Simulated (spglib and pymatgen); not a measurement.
Space group Immm (No. 71); a = 4.3361 Å, b = 8.7309 Å, c = 12.8122 Å, α = β = γ = 90.00°

```json
[
 {"atom": "Dy", "site": "2a", "symmetry": "mmm", "x": "0.0000", "y": "0.0000", "z": "0.0000"},
 {"atom": "Dy", "site": "4i", "symmetry": "mm2", "x": "0.0000", "y": "0.0000", "z": "0.2932"},
 {"atom": "Zn", "site": "2d", "symmetry": "mmm", "x": "0.0000", "y": "0.5000", "z": "0.0000"},
 {"atom": "Zn", "site": "4h", "symmetry": "m2m", "x": "0.0000", "y": "0.1829", "z": "0.5000"},
 {"atom": "Zn", "site": "8l", "symmetry": "m..", "x": "0.0000", "y": "0.3598", "z": "0.3426"},
 {"atom": "Zn", "site": "8l", "symmetry": "m..", "x": "0.0000", "y": "0.2826", "z": "0.1392"}
]
```

Q: Decompose the zone-centre vibrations into irreducible representations and say which are IR or Raman active.

A: Point group mmm, 14 atoms in the primitive cell, 42 modes. Γ = 6Ag + 3B1g + 3B2g + 6B3g + 2Au + 8B1u + 8B2u + 6B3u. Acoustic: B1u + B2u + B3u. IR active: 7B1u + 7B2u + 5B3u. Raman active: 6Ag + 3B1g + 3B2g + 6B3g. Silent: 2Au. (Labels as in phonopy's character tables, standard setting.)

Structure: Materials Project mp-1104161, relaxed with DFT. Analysis: spglib and pymatgen, 0.01 Å.
